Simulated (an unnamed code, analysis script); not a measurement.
**Fe2B: energy against the total moment**

Aim: the energy of Fe2B as its total moment is fixed at a series of values, and its answer to a field.

Main program and level: unnamed code; PBE, PAW set soft_1.

Most raw output is cut from this account.

The database entry behind the starting cell differs from later determinations by our own check (0.1 to 0.3 % short, probably kX units), so it need not match the best structure at ambient conditions.

### 1. Starting point

It takes space group I4/mcm (No. 140, tetragonal). The conventional cell has a = 5.099 Å, b = 5.099 Å, c = 4.240 Å, α = 90.00°, β = 90.00°, γ = 90.00°. Nearest to Fe lie 4 B at 2.18 Å and 3 Fe at 2.41 to 2.43 Å. Nearest to B lie 2 B at 2.12 Å and 8 Fe at 2.18 Å. Farther neighbours are not listed.

As a file:

```cif
data_structure
_symmetry_space_group_name_H-M 'P 1'
_symmetry_Int_Tables_number 1
_cell_length_a 4.1826
_cell_length_b 4.1826
_cell_length_c 4.1826
_cell_angle_alpha 104.887
_cell_angle_beta 104.887
_cell_angle_gamma 119.090
_cell_volume 55.12
loop_
_atom_site_label
_atom_site_type_symbol
_atom_site_fract_x
_atom_site_fract_y
_atom_site_fract_z
_atom_site_occupancy
Fe1 Fe 0.16700 0.66700 0.83400 1
Fe2 Fe 0.33300 0.16700 0.50000 1
Fe3 Fe 0.83300 0.33300 0.16600 1
Fe4 Fe 0.66700 0.83300 0.50000 1
B5 B 0.75000 0.75000 0.00000 1
B6 B 0.25000 0.25000 0.00000 1
```

The cell of this run holds 6 atoms, 4 of them with a starting moment; values «a cell» refer to the cell of the run in question.

### 2. Two spin channels first

The work starts on two spin channels, which tell the size of the moments.

input.yaml reads:

```yaml
crystal:
  lattice:
    - [-2.5495, 2.5495, 2.12]
    - [2.5495, -2.5495, 2.12]
    - [2.5495, 2.5495, -2.12]
  atoms:
    - { symbol: Fe, position: [0.167, 0.667, 0.834], spin: 2.8 }
    - { symbol: Fe, position: [0.333, 0.167, 0.5], spin: 2.8 }
    - { symbol: Fe, position: [0.833, 0.333, 0.166], spin: 2.8 }
    - { symbol: Fe, position: [0.667, 0.833, 0.5], spin: 2.8 }
    - { symbol: B, position: [0.75, 0.75, 0.0] }
    - { symbol: B, position: [0.25, 0.25, 0.0] }
magnetization:
  spin_polarized: true
kpoints:
  mp_grid: { grid: [10, 10, 10] }
hamiltonian:
  xc: pbe
  pseudopotentials: { kind: paw, paw: { folder: soft_1 } }
scf:
  occupations: { method: fermi_dirac, width: 0.05 }
  max_iter: 120
  convergence: { dr2_threshold: 1.0e-08 }
  lower_state_search: "off"
```

On the command line:

```
$ dft run input.yaml --threads 2 --pin off --max-ram 5120MiB --backend cpu --events-out ev --progress --plain --runs-dir out
```

The job ended after 41 s (2 threads of Arm Neoverse N1, shared host; peak memory 0.58 GiB).

Spin moment in the atom's sphere by atom:

| atom | spin moment in the atom's sphere (μB) |
| --- | --- |
| Fe1 | 1.94 |
| Fe2 | 1.94 |
| Fe3 | 1.94 |
| Fe4 | 1.94 |
| B5 | -0.12 |
| B6 | -0.12 |

Tables count atoms from 1; parts of the log count from 0.

The run ends ferromagnetic on the main sites, with smaller opposed moments on others, with a net moment of 7.57 μB a cell. Only this order was typed.

### 3. Denser mesh

Levels at the Fermi energy are partly filled, so moments and energy differences can hang on the k-mesh, and the state is solved again on a denser one.

input.yaml, the sections that differ from step 2:

```yaml
crystal:
  lattice:
    - [-2.5495, 2.5495, 2.12]
    - [2.5495, -2.5495, 2.12]
    - [2.5495, 2.5495, -2.12]
  atoms:
    - { symbol: Fe, position: [0.167, 0.667, 0.834], spin: 1.94 }
    - { symbol: Fe, position: [0.333, 0.167, 0.5], spin: 1.94 }
    - { symbol: Fe, position: [0.833, 0.333, 0.166], spin: 1.94 }
    - { symbol: Fe, position: [0.667, 0.833, 0.5], spin: 1.94 }
    - { symbol: B, position: [0.75, 0.75, 0.0] }
    - { symbol: B, position: [0.25, 0.25, 0.0] }
kpoints:
  mp_grid: { grid: [12, 12, 12] }
basis:
  ecutwfc: 420.0
checkpoint:
  read: start
  write: ck
  compress: false
  write_wavefunctions: false
  write_every: 100000
# magnetization, hamiltonian, scf: as in step 2
```

Elapsed: 29 s, on 2 threads; peak memory 0.72 GiB; 56 s of CPU time.

Spin moment in the atom's sphere by atom:

| atom | spin moment in the atom's sphere (μB) |
| --- | --- |
| Fe1 | 1.94 |
| Fe2 | 1.94 |
| Fe3 | 1.94 |
| Fe4 | 1.94 |
| B5 | -0.12 |
| B6 | -0.12 |

The run ends ferromagnetic on the main sites, with smaller opposed moments on others, with a net moment of 7.57 μB a cell, against 7.57 μB on the first mesh.

### 4. The non-magnetic reference

The state without spin is the zero of E(M).

input.yaml, the sections that differ from step 3:

```yaml
crystal:
  lattice:
    - [-2.5495, 2.5495, 2.12]
    - [2.5495, -2.5495, 2.12]
    - [2.5495, 2.5495, -2.12]
  atoms:
    - { symbol: Fe, position: [0.167, 0.667, 0.834] }
    - { symbol: Fe, position: [0.333, 0.167, 0.5] }
    - { symbol: Fe, position: [0.833, 0.333, 0.166] }
    - { symbol: Fe, position: [0.667, 0.833, 0.5] }
    - { symbol: B, position: [0.75, 0.75, 0.0] }
    - { symbol: B, position: [0.25, 0.25, 0.0] }
scf:
  occupations: { method: fermi_dirac, width: 0.05 }
  max_iter: 120
  convergence: { dr2_threshold: 1.0e-08 }
# kpoints, hamiltonian, basis: as in step 3
# magnetization: removed
# checkpoint: removed
```

On the command line:

```
$ dft run input.yaml --threads 1 --pin off --max-ram 2560MiB --backend cpu --events-out ev --progress --plain --runs-dir out
```

It took 34 s on 1 thread; peak memory 0.5 GiB.

The free collinear run lies 901 meV below it.

### 5. Without spin, levels printed

input.yaml: that of step 4 with these lines changed.

```diff
@@ -23 +23,3 @@
   ecutwfc: 420.0
+output:
+  eigenvalues: true
```

Wall time 34 s (1 thread); peak memory 0.5 GiB.

### 6. Total moment fixed at 1.094 μB

Two Fermi levels, one a spin, hold the total moment exactly, which reaches states that a free run would leave.

input.yaml reads:

```yaml
crystal:
  lattice:
    - [-2.5495, 2.5495, 2.12]
    - [2.5495, -2.5495, 2.12]
    - [2.5495, 2.5495, -2.12]
  atoms:
    - { symbol: Fe, position: [0.167, 0.667, 0.834], spin: 0.2735 }
    - { symbol: Fe, position: [0.333, 0.167, 0.5], spin: 0.2735 }
    - { symbol: Fe, position: [0.833, 0.333, 0.166], spin: 0.2735 }
    - { symbol: Fe, position: [0.667, 0.833, 0.5], spin: 0.2735 }
    - { symbol: B, position: [0.75, 0.75, 0.0] }
    - { symbol: B, position: [0.25, 0.25, 0.0] }
magnetization:
  spin_polarized: true
  initial_magnetization: 1.094
  spin_locking: { lock_magnetization: hard }
kpoints:
  mp_grid: { grid: [12, 12, 12] }
hamiltonian:
  xc: pbe
  pseudopotentials: { kind: paw, paw: { folder: soft_1 } }
scf:
  occupations: { method: fermi_dirac, width: 0.05 }
  max_iter: 120
  convergence: { dr2_threshold: 1.0e-08 }
  lower_state_search: "off"
basis:
  ecutwfc: 420.0
```

Elapsed: 1.8 min, on 1 thread; peak memory 0.68 GiB.

The energy is -44.8 meV from the state without spin, and the largest site carries 0.290 μB.

### 7. Total moment fixed at 2.187 μB

input.yaml, the sections that differ from step 6:

```yaml
crystal:
  lattice:
    - [-2.5495, 2.5495, 2.12]
    - [2.5495, -2.5495, 2.12]
    - [2.5495, 2.5495, -2.12]
  atoms:
    - { symbol: Fe, position: [0.167, 0.667, 0.834], spin: 0.5466 }
    - { symbol: Fe, position: [0.333, 0.167, 0.5], spin: 0.5468 }
    - { symbol: Fe, position: [0.833, 0.333, 0.166], spin: 0.5468 }
    - { symbol: Fe, position: [0.667, 0.833, 0.5], spin: 0.5468 }
    - { symbol: B, position: [0.75, 0.75, 0.0] }
    - { symbol: B, position: [0.25, 0.25, 0.0] }
magnetization:
  spin_polarized: true
  initial_magnetization: 2.187
  spin_locking: { lock_magnetization: hard }
# kpoints, hamiltonian, scf, basis: as in step 6
```

The job ended after 6.1 min (1 thread; peak memory 1 GiB).

The energy is -163 meV from the state without spin, and the largest site carries 0.578 μB.

### 8. Total moment fixed at 5.468 μB

input.yaml, the sections that differ from step 7:

```yaml
crystal:
  lattice:
    - [-2.5495, 2.5495, 2.12]
    - [2.5495, -2.5495, 2.12]
    - [2.5495, 2.5495, -2.12]
  atoms:
    - { symbol: Fe, position: [0.167, 0.667, 0.834], spin: 1.367 }
    - { symbol: Fe, position: [0.333, 0.167, 0.5], spin: 1.367 }
    - { symbol: Fe, position: [0.833, 0.333, 0.166], spin: 1.367 }
    - { symbol: Fe, position: [0.667, 0.833, 0.5], spin: 1.367 }
    - { symbol: B, position: [0.75, 0.75, 0.0] }
    - { symbol: B, position: [0.25, 0.25, 0.0] }
magnetization:
  spin_polarized: true
  initial_magnetization: 5.468
  spin_locking: { lock_magnetization: hard }
# kpoints, hamiltonian, scf, basis: as in step 7
```

The job ended after 73 s (1 thread; peak memory 0.7 GiB).

The energy is -707 meV from the state without spin, and the largest site carries 1.43 μB, while atom no. 5 (B) stands against the total with -0.11 μB.

### 9. Total moment fixed at 9.843 μB

input.yaml, the sections that differ from step 8:

```yaml
crystal:
  lattice:
    - [-2.5495, 2.5495, 2.12]
    - [2.5495, -2.5495, 2.12]
    - [2.5495, 2.5495, -2.12]
  atoms:
    - { symbol: Fe, position: [0.167, 0.667, 0.834], spin: 2.4606 }
    - { symbol: Fe, position: [0.333, 0.167, 0.5], spin: 2.4608 }
    - { symbol: Fe, position: [0.833, 0.333, 0.166], spin: 2.4608 }
    - { symbol: Fe, position: [0.667, 0.833, 0.5], spin: 2.4608 }
    - { symbol: B, position: [0.75, 0.75, 0.0] }
    - { symbol: B, position: [0.25, 0.25, 0.0] }
magnetization:
  spin_polarized: true
  initial_magnetization: 9.843
  spin_locking: { lock_magnetization: hard }
# kpoints, hamiltonian, scf, basis: as in step 8
```

Elapsed: 5.9 min, on 1 thread; peak memory 1.1 GiB.

The energy is -430 meV from the state without spin, and the largest site carries 2.43 μB.

5 more runs differ from these in the same keys alone and are tabled below.

### 10. No field, tight threshold

A field gives a second route to the same curve. A thousand tesla shift each spin by 58 meV, and the threshold is tightened so that small induced moments are resolved.

input.yaml reads:

```yaml
crystal:
  lattice:
    - [-2.5495, 2.5495, 2.12]
    - [2.5495, -2.5495, 2.12]
    - [2.5495, 2.5495, -2.12]
  atoms:
    - { symbol: Fe, position: [0.167, 0.667, 0.834], spin: 1.94 }
    - { symbol: Fe, position: [0.333, 0.167, 0.5], spin: 1.94 }
    - { symbol: Fe, position: [0.833, 0.333, 0.166], spin: 1.94 }
    - { symbol: Fe, position: [0.667, 0.833, 0.5], spin: 1.94 }
    - { symbol: B, position: [0.75, 0.75, 0.0] }
    - { symbol: B, position: [0.25, 0.25, 0.0] }
magnetization:
  spin_polarized: true
kpoints:
  mp_grid: { grid: [12, 12, 12] }
hamiltonian:
  xc: pbe
  pseudopotentials: { kind: paw, paw: { folder: soft_1 } }
scf:
  occupations: { method: fermi_dirac, width: 0.05 }
  max_iter: 120
  convergence: { dr2_threshold: 1.0e-10 }
  lower_state_search: "off"
basis:
  ecutwfc: 420.0
```

The job ended after 2.1 min (1 thread; peak memory 0.71 GiB).

The net moment is 7.57 μB a cell.

### 11. Field of 1500 T

input.yaml: that of step 10 with these lines changed.

```diff
@@ -14,2 +14,3 @@
   spin_polarized: true
+  magnetic_field: 1500.0
 kpoints:
```

Elapsed: 1.9 min, on 1 thread; peak memory 0.71 GiB.

The net moment is 8.17 μB a cell.

2 more runs differ from these in the same keys alone and are tabled below.

### 12. A run with settings changed

A test of how the program answers to a changed input.

input.yaml reads:

```yaml
crystal:
  lattice:
    - [-2.5495, 2.5495, 2.12]
    - [2.5495, -2.5495, 2.12]
    - [2.5495, 2.5495, -2.12]
  atoms:
    - { symbol: Fe, position: [0.167, 0.667, 0.834], spin: 1.367 }
    - { symbol: Fe, position: [0.333, 0.167, 0.5], spin: 1.367 }
    - { symbol: Fe, position: [0.833, 0.333, 0.166], spin: 1.367 }
    - { symbol: Fe, position: [0.667, 0.833, 0.5], spin: 1.367 }
    - { symbol: B, position: [0.75, 0.75, 0.0] }
    - { symbol: B, position: [0.25, 0.25, 0.0] }
magnetization:
  spin_polarized: true
  initial_magnetization: 5.468
  spin_locking: { lock_magnetization: hard }
kpoints:
  mp_grid: { grid: [12, 12, 12] }
hamiltonian:
  xc: pbe
  pseudopotentials: { kind: paw, paw: { folder: soft_1 } }
scf:
  occupations: { method: fermi_dirac, width: 0.05 }
  max_iter: 120
  convergence: { dr2_threshold: 1.0e-08 }
  lower_state_search: "off"
basis:
  ecutwfc: 420.0
accuracy: "yes please"
```

On the command line:

```
$ dft run input.yaml --threads 2 --pin off --max-ram 5120MiB --backend cpu --events-out ev --progress --plain --runs-dir out
```

Wall time 0.03 s (2 threads); peak memory 0.022 GiB.

The run ended with an error.

The program's message: “Error: YAML parse error: error: line 29 column 1: unknown variant `yes please`, expected one of low, medium, high”

The change that led to it: accuracy = "yes please".

### 13. The curves

The energy less the state without spin by total moment:

| total moment (μB/cell) | energy less the state without spin (meV/cell) |
| --- | --- |
| 0.00 | 0 |
| 1.09 | -44.8 |
| 2.19 | -163 |
| 3.28 | -331 |
| 4.38 | -522 |
| 5.47 | -707 |
| 6.56 | -848 |
| 7.66 | -901 |
| 8.75 | -800 |
| 9.84 | -430 |

The field that holds a moment is half the difference of the two Fermi levels over μB.

Field that holds the moment against total moment:

| total moment (μB/cell) | field that holds the moment (T) |
| --- | --- |
| 1.09 | -1347 |
| 2.19 | -2322 |
| 3.28 | -2918 |
| 4.38 | -3042 |
| 5.47 | -2674 |
| 6.56 | -1688 |
| 7.66 | 185 |
| 8.75 | 3113 |
| 9.84 | 9174 |

Site moments:

| total (μB) | Fe no. 1 (μB) | Fe no. 2 (μB) | Fe no. 3 (μB) | Fe no. 4 (μB) | B no. 5 (μB) | B no. 6 (μB) |
| --- | --- | --- | --- | --- | --- | --- |
| 1.094 | 0.2903 | 0.2903 | 0.2903 | 0.2903 | -0.0245 | -0.0245 |
| 2.187 | 0.5776 | 0.5779 | 0.5778 | 0.5779 | -0.0464 | -0.0464 |
| 3.281 | 0.8634 | 0.8634 | 0.8634 | 0.8634 | -0.0677 | -0.0677 |
| 4.375 | 1.147 | 1.147 | 1.147 | 1.147 | -0.0881 | -0.0881 |
| 5.468 | 1.426 | 1.426 | 1.426 | 1.426 | -0.1061 | -0.1061 |
| 6.562 | 1.7 | 1.7 | 1.7 | 1.7 | -0.1197 | -0.1197 |
| 7.655 | 1.961 | 1.961 | 1.961 | 1.961 | -0.1231 | -0.1231 |
| 8.749 | 2.207 | 2.207 | 2.207 | 2.207 | -0.1121 | -0.1121 |
| 9.843 | 2.431 | 2.431 | 2.431 | 2.431 | -0.0835 | -0.0835 |

Total moment against field:

| field (T) | total moment (μB/cell) |
| --- | --- |
| 0 | 7.57 |
| 300 | 7.71 |
| 600 | 7.83 |
| 1500 | 8.17 |

A Landau fit E = a2 M² + a4 M⁴ + a6 M⁶ (meV, μB) and the Stoner form E ≈ M² (1/2N − I/4), with the slope taken at the first fixed moment:

Numbers from this step:

```yaml
density_of_states_at_the_fermi_level_no_spin: 13.16 states/eV/cell, both spins, broadened by the smearing
landau_coefficients_a2_a4_a6: -32.79, 0.3025, -1.09e-4 meV/μB², meV/μB^4, meV/μB^6
r_m_s_miss_of_the_landau_fit: 9.001 meV
stoner_parameter_i: 0.2945 eV, of the cell
i_n_2: 1.938 I N / 2 from the slope at the first moment; over 1: unstable to a moment
```

### 14. Results

```
state of the free run                              : ferromagnetic
net moment of the free run                         : 7.57 μB
energy of the free run from the state without spin : -901 meV a cell
lowest of the fixed moments tried                  : M = 7.655 μB, -901 meV
dM/dB between 0 and 300 T                          : 0.446 μB a cell per 1000 T
```

In words: At this level the system is magnetic: the free run keeps 1.94 μB on the largest site. No other order was typed. Among the fixed moments, E(M) falls 901 meV below the state without spin and is lowest near 7.655 μB on this grid. I·N/2 = 1.9 is over 1, so the state without spin is unstable to a uniform moment. The field acts on spins alone. The 13 fixed-moment and field runs took 45 min of wall time, added up. Energies are free energies at a smearing of 0.05 eV, and with partly filled levels differences shift, at times strongly, as the smearing goes to zero. In doubt: the program's search for lower states was switched off, so a lower magnetic state than those reached may exist.

[Logs and program files are shortened in this print: banners, set-up blocks, solver, clock and traceback lines can be left out without a mark of their own.]

[Logs are printed without paths, hosts, clocks, repeated set-up lines and the standing remarks that a program may print on its own settings, such as how far it seeks lower states.]

[Hosts, paths, dates, database ids (printed as entryN), source tags and the programs' standing remarks are cut or masked in the printed files.]
